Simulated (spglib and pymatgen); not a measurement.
The cell below is in an arbitrary setting: basis, origin, orientation and order of atoms are not standard.

```xyz
11
Lattice="6.9938 0.0430 4.4338 15.1489 1.4271 4.8234 9.7760 7.5908 2.9133" Properties=species:S:1:pos:R:3 pbc="T T T"
Cu    15.7786     4.2283     6.1661
Cu     5.2662     1.0567     2.0956
Cu    15.9816     6.7146     7.0489
Cu    20.6180     4.9702     7.8018
Lu     8.0919     1.4985     3.0536
Lu    10.6239     3.8857     4.5723
Lu    28.3047     7.7000    10.9143
Sn    18.5144     6.4923     7.7025
Sn    13.5897     2.9841     5.1249
Sn    22.8070     6.2144     8.8430
Sn    17.8823     2.7062     6.2654
```

**Question.** What is the symmetry of this crystal? Give space group, standard cell and sites.

**Answer.** Monoclinic, point group 2/m, Pearson symbol mS22; the primitive cell holds 11 atoms. Sites, in one of the equivalent choices of origin:

Space group C2/m (No. 12); a = 15.9622 Å, b = 4.4162 Å, c = 6.8934 Å, α = γ = 90.00°, β = 114.47°

```json
[
 {"atom": "Lu", "site": "4i", "symmetry": "m", "x": "0.1292", "y": "0.0000", "z": "0.6451"},
 {"atom": "Lu", "site": "2a", "symmetry": "2/m", "x": "0.0000", "y": "0.0000", "z": "0.0000"},
 {"atom": "Cu", "site": "4i", "symmetry": "m", "x": "0.3126", "y": "0.0000", "z": "0.6161"},
 {"atom": "Cu", "site": "4i", "symmetry": "m", "x": "0.3428", "y": "0.0000", "z": "0.0236"},
 {"atom": "Sn", "site": "4i", "symmetry": "m", "x": "0.2167", "y": "0.0000", "z": "0.1951"},
 {"atom": "Sn", "site": "4i", "symmetry": "m", "x": "0.0121", "y": "0.5000", "z": "0.3078"}
]
```

Coordinates from mp-1206069 of the Materials Project (computed, not measured). Worked out with spglib and pymatgen to 0.01 Å.
